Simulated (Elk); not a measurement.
```
LiBr
1.0
    0.00000     2.74175     2.74175
    2.74175     0.00000     2.74175
    2.74175     2.74175     0.00000
Li Br
1 1
Direct
  0.00912   0.00912   0.99088
  0.50000   0.50000   0.50000
```

Method: PBEsol, all-electron FP-LAPW, Elk's shipped species files, APW+lo basis with extra local orbitals (Elk).

The set-up and first iterations of an Elk log for LiBr (I4mm, 2 atoms in the cell):

```
│ Elk code version 10.2.4 │

All units are atomic (Hartree, Bohr, etc.)

│ Ground-state run starting from atomic densities │

Lattice vectors :
   0.000000000       5.181156602       5.181156602
   5.181156602       0.000000000       5.181156602
   5.181156602       5.181156602       0.000000000

Unit cell volume      :    278.1699121
Brillouin zone volume :   0.8917219393

Muffin-tin inner radius fraction :   0.1000000000E-01

Nuclei treated as point charges

Species :    1 (Li)
 parameters loaded from : Li.in
 name : lithium
 nuclear charge    :   -3.000000000
 electronic charge :    3.000000000
 atomic mass :    12652.66897
 muffin-tin radius :    1.800000000
 number of radial points in muffin-tin :    297
 atomic positions (lattice), magnetic fields (Cartesian) :
   1 :   0.00000000  0.00000000  0.00000000    0.00000000  0.00000000  0.00000000

Species :    2 (Br)
 parameters loaded from : Br.in
 name : bromine
   [... lines left out ...]
 using average radius
Maximum |G+k| for APW functions       :    3.809523810
Maximum (1/2)|G+k|²                   :    7.256235828
Maximum |G| for potential and density :    8.000000000
 potential will be trimmed for |G| > 2 gkmax
Constant for pseudocharge density :    5
Radial integration step length :    4

G-vector grid sizes :     20    20    20
Number of G-vectors :     2421

Maximum angular momentum used for
 APW functions                      :    8
 outer part of muffin-tin           :    6
 inner part of muffin-tin           :    3

Total nuclear charge    :   -38.00000000
Total core charge       :    18.00000000
Total valence charge    :    20.00000000
Total excess charge     :    0.000000000
Total electronic charge :    38.00000000

Effective Wigner radius, rₛ :    1.204516210

Number of empty states         :    8
Total number of valence states :   18
Total number of core states    :   18

Conduction state local-orbitals added automatically
Total number of local-orbitals :  146

Exchange-correlation functional :     22     0     0
 PBEsol, Phys. Rev. Lett. 100, 136406 (2008)
 gradient requirement :    1
 generalised gradient approximation (GGA)

Smearing type :    3
 Fermi-Dirac
Smearing width :   0.7349860000E-03
Effective electronic temperature (K) :    232.0902224

Mixing type :    3
 Broyden mixing, J. Phys. A: Math. Gen. 17, L317 (1984)

Kohn-Sham potential initialised from atomic data
│ Self-consistent loop started │
│ Loop number : 1 │
 total energy                :     -2616.24876649
│ Loop number : 2 │
 total energy                :     -2616.21435827
RMS change in Kohn-Sham potential (target) :    20.22487567     (  0.1000000000E-05)
Absolute change in total energy (target)   :   0.3440821767E-01 (  0.1000000000E-03)
│ Loop number : 3 │
 total energy                :     -2614.45775485
RMS change in Kohn-Sham potential (target) :    10.20836048     (  0.1000000000E-05)
Absolute change in total energy (target)   :    1.765205477     (  0.1000000000E-03)
│ Loop number : 4 │
 total energy                :     -2613.42868492
RMS change in Kohn-Sham potential (target) :    3.488921256     (  0.1000000000E-05)
Absolute change in total energy (target)   :    1.470371297     (  0.1000000000E-03)
│ Loop number : 5 │
 total energy                :      803.111802861
RMS change in Kohn-Sham potential (target) :    23.70726298     (  0.1000000000E-05)
Absolute change in total energy (target)   :    3416.908081     (  0.1000000000E-03)
│ Loop number : 6 │
 total energy                :     -2595.26229401
RMS change in Kohn-Sham potential (target) :    1.034485748     (  0.1000000000E-05)
Absolute change in total energy (target)   :    2544.147077     (  0.1000000000E-03)
│ Loop number : 7 │
 total energy                :     -2596.89170823
RMS change in Kohn-Sham potential (target) :   0.2814060319     (  0.1000000000E-05)
   [... lines left out ...]
```

### Question
Will this run converge, and how will it end?

### Answer
The run ended unconverged after 200 iterations. It gives no final result for the task that was set. The log goes on:

```
Absolute change in total energy (target)   :   0.3061289544E-01 (  0.1000000000E-03)
│ Loop number : 134 │
 total energy                :     -2664.82227705
   [... lines left out ...]
RMS change in Kohn-Sham potential (target) :   0.5092877768     (  0.1000000000E-05)
Absolute change in total energy (target)   :    24.30430599     (  0.1000000000E-03)
│ Loop number : 198 │
 total energy                :     -2665.45696969
RMS change in Kohn-Sham potential (target) :   0.3462234031E-01 (  0.1000000000E-05)
Absolute change in total energy (target)   :    18.08326369     (  0.1000000000E-03)
│ Loop number : 199 │
 total energy                :     -2665.45706829
RMS change in Kohn-Sham potential (target) :   0.3791905428E-01 (  0.1000000000E-05)
Absolute change in total energy (target)   :    4.520914516     (  0.1000000000E-03)
│ Loop number : 200 │
Reached self-consistent loops maximum

Energies :
 Fermi                       :      8.35699904070
 total energy                :     -2665.57062458

Density of states at Fermi energy :    1186.291222
 (states/Hartree/unit cell)

Estimated indirect band gap :   0.9753745608E-03
 from k-point      1 to k-point      7
Estimated direct band gap   :   0.1920796264E-02
 at k-point      1

Charges :
 core                        :    18.00000000
 valence                     :    20.00000000
 interstitial                :    3.188169514
 muffin-tins (core leakage)
  species :    1 (Li)
   atom    1                 :    2.040492316     (   0.000000000    )
  species :    2 (Br)
   atom    1                 :    32.77133817     (  0.2070660288E-03)
 total in muffin-tins        :    34.81183049
 total calculated charge     :    38.00612136
 total charge                :    38.00000000
 error                       :   0.6121359003E-02

│ Self-consistent loop stopped │
```

The starting cell has typed, rounded lattice constants, without a prior relaxation at this level. Its lattice was rescaled by up to half a per cent. One atom was moved a little off its site on purpose. Values depend on the basis (sphere radii, cutoffs, local orbitals), which need not be converged.

The run was DFT, PBEsol, all-electron FP-LAPW, Elk's shipped species files, APW+lo basis with extra local orbitals. Main settings of its input:

- xctype: 22
- rgkmax: 8
- stype: 3
- swidth: 0.000734986 Ha
- ngridk: 3 3 3
- gmaxvr: 8 1/bohr
- nxlo: 2
- lorbcnd: true
- lmaxi: 3
